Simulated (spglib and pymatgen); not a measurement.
# Er(Mo₃S₄)₂ in R-3

Space group R-3, hexagonal axes (No. 148); a = b = 9.1175 Å, c = 11.2754 Å, α = β = 90.00°, γ = 120.00°

```tsv
atom	site	symmetry	x	y	z
Er	3a	-3.	0.0000	0.0000	0.0000
Mo	18f	1	0.0183	0.1761	0.4018
S	6c	3.	0.0000	0.0000	0.2371
S	18f	1	0.3815	0.0032	0.2511
```

**Question.** Which tensor components does the point group allow?

**Answer.** 
| Item | Value |
|---|---|
| Point group | -3 |
| Centre of inversion | yes |
| Chiral (Sohncke) group | no |
| Spontaneous polarisation | forbidden |
| Dielectric tensor | 2 independent; non-zero ε11, ε22, ε33 |
| Piezoelectric tensor | all zero |
| Elastic tensor | 7 independent; non-zero C11, C12, C13, C14, C15, C22, C23, C24, C25, C33, C44, C46, C55, C56, C66 |

(Cartesian frame: a along x, b in the xy plane; Voigt indices.)

Coordinates from mp-1104330 of the Materials Project (computed, not measured). (spglib and pymatgen; tolerance 0.01 Å.)
